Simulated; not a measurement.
Consider the formation energy of AlP (distorted rock salt, Immm) from the elements. Reaction: P (black phosphorus) + Al (fcc) → AlP (distorted rock salt). A negative value means that the right-hand side lies lower. The value is per atom of the solid.

AlP (distorted rock salt, Immm), 8 atoms in the cell; this is a structure built by hand that this text hasn't matched to a measured one, k-point mesh 10×8×4 on the run's own vectors.
```
CELL_PARAMETERS angstrom
      0.00000     3.54776     0.00000
      0.00000     0.00000     3.53796
     10.00461     0.00000     0.00000
ATOMIC_POSITIONS crystal
  Al 0.25000 0.24986 0.12500
  Al 0.75000 0.74986 0.37500
  Al 0.75000 0.75014 0.87500
  Al 0.25000 0.25014 0.62500
  P  0.25000 0.25010 0.87500
  P  0.75000 0.75010 0.62500
  P  0.75000 0.74990 0.12500
  P  0.25000 0.24990 0.37500
```

P (black phosphorus, Cmce), 4 atoms in the cell, k-point mesh 10×8×10 on the run's own vectors. Conventional cell: a = 3.323 Å, b = 10.194 Å, c = 4.161 Å, α = β = γ = 90.00°.

Al (fcc, Fm-3m), 1 atom in the cell, k-point mesh 26×26×26 on the run's own vectors. Conventional cell: a = 3.983 Å, b = 3.983 Å, c = 3.983 Å, α = 90.00°, β = 90.00°, γ = 90.00°.

All numbers come from an electronic-structure code, plane waves with PAW, the program's default PAW set, cutoff 420 eV. The structures are at rest with PBE+D3(BJ); other levels are single points on them. Neutral cells; Fermi-Dirac smearing of at most 0.10 eV in the solids, energies taken to zero width. The lattices are those relaxed with PBE+D3(BJ), so at other levels the solids can be strained. A dispersion term (D3(BJ), or D4 for r2SCAN) was computed beside these levels and is taken off wherever the name lacks it. Space groups of crystals are read within 0.01 Å. Nuclei at rest; no vibrational terms. The structures are the rest points that the relaxations reached, not proven lowest.

Question: What value does PBE give?

Answer: -0.36 eV/atom, for P (black phosphorus) + Al (fcc) → AlP (distorted rock salt).
